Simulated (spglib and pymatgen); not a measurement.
Space group Pnma (No. 62); a = 6.0075 Å, b = 3.8747 Å, c = 6.9392 Å, α = β = γ = 90.00°

```json
[
 {"atom": "Mo", "site": "4c", "symmetry": ".m.", "x": "0.0257", "y": "0.2500", "z": "0.6693"},
 {"atom": "P", "site": "4c", "symmetry": ".m.", "x": "0.2552", "y": "0.2500", "z": "0.3839"},
 {"atom": "Ru", "site": "4c", "symmetry": ".m.", "x": "0.1400", "y": "0.2500", "z": "0.0692"}
]
```

In the conventional cell, repeated periodically, the Ru atom at (0.1400, 0.2500, 0.0692) of the first cell is removed; no atom relaxes.

Question: Which space group has the crystal after this change?

Answer: Monoclinic, point group m (order 2, from 8), Pearson symbol mP11. Sites in one of the equivalent settings:

Space group Pm (No. 6); a = 6.0075 Å, b = 3.8747 Å, c = 6.9392 Å, α = 90.00°, β = 90.00°, γ = 90.00°

```csv
atom,site,symmetry,x,y,z
Mo,1b,m,0.9743,0.5000,0.3307
Mo,1a,m,0.0257,0.0000,0.6693
Mo,1a,m,0.5257,0.0000,0.8307
Mo,1b,m,0.4743,0.5000,0.1693
P,1a,m,0.2552,0.0000,0.3839
P,1b,m,0.7448,0.5000,0.6161
P,1b,m,0.2448,0.5000,0.8839
P,1a,m,0.7552,0.0000,0.1161
Ru,1a,m,0.6400,0.0000,0.4308
Ru,1b,m,0.3600,0.5000,0.5692
Ru,1b,m,0.8600,0.5000,0.9308
```

The structure is the DFT-relaxed one (GGA, GGA+U or r2SCAN) of Materials Project entry mp-22451. Worked out with spglib and pymatgen to 0.01 Å.
